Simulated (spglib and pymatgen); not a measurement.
# Tm3Ni7B2 in P6₃/mmc

Space group P6₃/mmc (No. 194); a = 5.0283 Å, b = 5.0283 Å, c = 14.2346 Å, α = 90.00°, β = 90.00°, γ = 120.00°

| atom | site | symmetry | x | y | z |
|---|---|---|---|---|---|
| Tm | 4f | 3m. | 0.6667 | 0.3333 | 0.0324 |
| Tm | 2d | -6m2 | 0.6667 | 0.3333 | 0.2500 |
| Ni | 2a | -3m. | 0.0000 | 0.0000 | 0.0000 |
| Ni | 12k | .m. | 0.1658 | 0.3316 | 0.1481 |
| B | 2c | -6m2 | 0.3333 | 0.6667 | 0.2500 |
| B | 2b | -6m2 | 0.0000 | 0.0000 | 0.2500 |

In the conventional cell, repeated periodically, the Tm atom at (0.6667, 0.3333, 0.2500) of the first cell is removed; no atom relaxes.

Problem. What space group results, and how do the sites split?

Solution. Hexagonal, point group -6m2 (order 12, from 24), Pearson symbol hP23. Geometry alone; nothing is said of energy. Sites in one of the equivalent settings:

Space group P-6m2 (No. 187); a = 5.0283 Å, b = 5.0283 Å, c = 14.2346 Å, α = 90.00°, β = 90.00°, γ = 120.00°

| atom | site | symmetry | x | y | z |
|---|---|---|---|---|---|
| Tm | 2i | 3m. | 0.6667 | 0.3333 | 0.2176 |
| Tm | 2h | 3m. | 0.3333 | 0.6667 | 0.2824 |
| Tm | 1d | -6m2 | 0.3333 | 0.6667 | 0.5000 |
| Ni | 2g | 3m. | 0.0000 | 0.0000 | 0.2500 |
| Ni | 6n | .m. | 0.3316 | 0.1658 | 0.3981 |
| Ni | 6n | .m. | 0.1658 | 0.3316 | 0.1019 |
| B | 1f | -6m2 | 0.6667 | 0.3333 | 0.5000 |
| B | 1c | -6m2 | 0.3333 | 0.6667 | 0.0000 |
| B | 1b | -6m2 | 0.0000 | 0.0000 | 0.5000 |
| B | 1a | -6m2 | 0.0000 | 0.0000 | 0.0000 |

The structure is the DFT-relaxed one (GGA, GGA+U or r2SCAN) of Materials Project entry mp-1005955. Analysis: spglib and pymatgen, 0.01 Å.
